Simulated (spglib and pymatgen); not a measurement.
Space group P6₃/mmc (No. 194); a = 5.799 Å, b = 5.799 Å, c = 13.951 Å, α = 90.00°, β = 90.00°, γ = 120.00°

```json
[
 {"atom": "Ba", "site": "4f", "symmetry": "3m.", "x": "0.3333", "y": "0.6667", "z": "0.0911"},
 {"atom": "Ba", "site": "2b", "symmetry": "-6m2", "x": "0.0000", "y": "0.0000", "z": "0.2500"},
 {"atom": "Tc", "site": "4f", "symmetry": "3m.", "x": "0.6667", "y": "0.3333", "z": "0.1622"},
 {"atom": "Tc", "site": "2a", "symmetry": "-3m.", "x": "0.0000", "y": "0.0000", "z": "0.0000"},
 {"atom": "O", "site": "12k", "symmetry": ".m.", "x": "0.3315", "y": "0.1657", "z": "0.0819"},
 {"atom": "O", "site": "6h", "symmetry": "mm2", "x": "0.5074", "y": "0.0148", "z": "0.2500"}
]
```

The cell is strained by +3 % along [110]; perpendicular directions and fractional coordinates are kept.

Problem. What space group results, and how do the sites split?

Solution. Orthorhombic, point group mmm (order 8, from 24), Pearson symbol oS60. (No energy is implied.) Sites in one of the equivalent settings:

Space group Cmcm (No. 63); a = 5.9728 Å, b = 10.0440 Å, c = 13.9512 Å, α = 90.00°, β = 90.00°, γ = 90.00°

| atom | site | symmetry | x | y | z |
|---|---|---|---|---|---|
| Ba | 8f | m.. | 0.0000 | 0.6667 | 0.0911 |
| Ba | 4c | m2m | 0.0000 | 0.0000 | 0.2500 |
| Tc | 8f | m.. | 0.0000 | 0.3333 | 0.1622 |
| Tc | 4a | 2/m.. | 0.0000 | 0.0000 | 0.0000 |
| O | 8f | m.. | 0.0000 | 0.1657 | 0.0819 |
| O | 16h | 1 | 0.2514 | 0.4171 | 0.0819 |
| O | 4c | m2m | 0.0000 | 0.4926 | 0.2500 |
| O | 8g | ..m | 0.2389 | 0.2537 | 0.2500 |

Coordinates from mp-555174 of the Materials Project (computed, not measured). By spglib and pymatgen, symprec 0.01 Å.
